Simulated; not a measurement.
The lowest singlet and triplet of C2H4 (SMILES [CH]C); geometries from B3LYP-D3(BJ)/def2-TZVP, each state relaxed from the structure named, with no frequency check.
Singlet (charge 0, multiplicity 1):
```xyz
6

C      0.7592    -0.4155     0.0414
C     -0.5569     0.1806    -0.0839
H      1.4807     0.4228     0.1017
H     -0.6487     0.2931     1.0300
H     -1.3622    -0.4943    -0.3768
H     -0.6836     1.1877    -0.4998
```

A positive gap puts the triplet lower; no zero-point energy. R- takes a restricted singlet. U- takes an unrestricted singlet (broken symmetry where lower, unprojected). The triplet is unrestricted in single-reference levels.

Cores are frozen in the correlated methods.

Codes used: unnamed code (Gaussian basis) for Hartree–Fock, density functionals and correlated methods. Values without a source in brackets are computed.

### Question
One of these levels gives 3.59 kcal/mol for the gap E(singlet) − E(triplet), vertical, at the singlet's geometry. Which?
(A) U-CCSD/cc-pVQZ (spin-contaminated)
(B) U-PBE0/def2-TZVPP (spin-contaminated)
(C) R-HF/cc-pVTZ
(D) U-HF/cc-pVTZ (spin-contaminated)

### Answer
C, R-HF/cc-pVTZ. The others give -2.14 (U-HF/cc-pVTZ (spin-contaminated)), -10.86 (U-PBE0/def2-TZVPP (spin-contaminated)), -12.97 (U-CCSD/cc-pVQZ (spin-contaminated))

Doubts at one or more of the structures used: a restricted determinant that unrestricted orbitals would lower (R-HF/cc-pVTZ); T1 above 0.05 (U-CCSD/cc-pVQZ (spin-contaminated)).

The program is a first-principles code.
